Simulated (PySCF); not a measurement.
Gas-phase reaction: 2 CH2CHF → CH3CHF2 + C2H2 (acetylene)

Method: PySCF energies (xtb for GFN2) plus ideal-gas RRHO corrections (1 bar). † marks an energy on the PBE0/def2-TZVP geometry and frequencies; other levels use their own. CCSD(T) freezes the core. All species are closed-shell singlets. B3LYP is the form with VWN-RPA correlation. CCSD(T) isn't extrapolated to the basis-set limit; its ΔH°(298 K) is 9.2 kJ in def2-SVP and 9.3 kJ in def2-TZVPP. The harmonic model lacks anharmonicity and excited electronic states, which grow with temperature; levels with a mode under 35 cm⁻¹ are left out. Internal rotation in CH3CHF2 is treated as a harmonic vibration of one conformer, which makes the entropy rough.

ΔH° and ΔS° at 298 K: B3LYP/def2-TZVP† 28 kJ, -23 J/K; CCSD(T)/def2-TZVPP† 9 kJ, -23 J/K; GFN2-xTB 17 kJ, -20 J/K.

With the heat capacities included, give log10 K (1 bar) at 500, 600, 1200, 1400, 2000 K from B3LYP/def2-TZVP†, CCSD(T)/def2-TZVPP†, GFN2-xTB.


```tsv
T (K)	B3LYP/def2-TZVP†	CCSD(T)/def2-TZVPP†	GFN2-xTB
500	-4.1	-2.1	-2.8
600	-3.5	-1.9	-2.4
1200	-2.2	-1.3	-1.5
1400	-1.9	-1.2	-1.4
2000	-1.5	-1.0	-1.1
```
